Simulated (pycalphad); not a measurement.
Source of the numbers: pycalphad with the COST 507 light-alloy database (1999); pressure 1 atm. The data set is of 1999 and partly superseded. Amounts are mole fractions of atoms.

Task: Give the equilibrium state of Sn-0.6505Al (wt.%) at 340 K.

Result: bct (Sn), fraction 0.973, with 0.01 Al wt.%; fcc, fraction 0.027, with >99.99 Al wt.%.

Task: Give the equilibrium state of Sn-0.6505Al (wt.%) at 530 K.

Result: liquid, fraction 1.000, with 0.64 Al wt.%; fcc, fraction 0.000, with 99.97 Al wt.%.
